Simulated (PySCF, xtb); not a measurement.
CF3O3S, SMILES FC(F)(S([O])(=O)=O)F (connectivity only; charge and spin as stated), charge -1, multiplicity 1.

GFN2-xTB in xtb at its own geometry gives an orbital gap of 8.21 eV.

The structure is a stationary point at PBE0-D3(BJ)/def2-SVPD. The spin state was assumed, not searched. The isomer is the one that the SMILES or the coordinates give; other isomers of the formula were not compared.

Q: What does PySCF with CAM-B3LYP/def2-SVPD give? (Estimate from the structure and the level; the computed values follow.)

A: gap 9.45 eV (levels -4.65 and 4.80 eV).
